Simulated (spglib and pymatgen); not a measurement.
# Gd(CoB)2: one structure

This cell was written in a non-standard basis with a shifted origin.

```
Gd(CoB)2
1.0
    7.50336     6.81238   -10.45264
   -3.20686     1.18501    -0.92929
   -3.49054    -1.02298     3.98749
B Co Gd
2 2 1
Direct
  0.55640   0.74943   0.74410
  0.87174   0.74943   0.05944
  0.96407   0.24943   0.15177
  0.46407   0.24943   0.65177
  0.21407   0.74943   0.40177
```

Task: What is the symmetry of this crystal? Give space group, standard cell and sites.

Result: Tetragonal, point group 4/mmm, Pearson symbol tI10; the primitive cell holds 5 atoms. Sites, in one of the equivalent choices of origin:

Space group I4/mmm (No. 139); a = 3.543 Å, b = 3.543 Å, c = 9.561 Å, α = 90.00°, β = 90.00°, γ = 90.00°

```
atom  site  symmetry       x       y       z
----  ----  --------  ------  ------  ------
Gd      2a     4/mmm  0.0000  0.0000  0.0000
Co      4d      -4m2  0.0000  0.5000  0.2500
B       4e       4mm  0.0000  0.0000  0.3423
```

The structure is the DFT-relaxed one (GGA, GGA+U or r2SCAN) of Materials Project entry mp-610530. By spglib and pymatgen, symprec 0.01 Å.
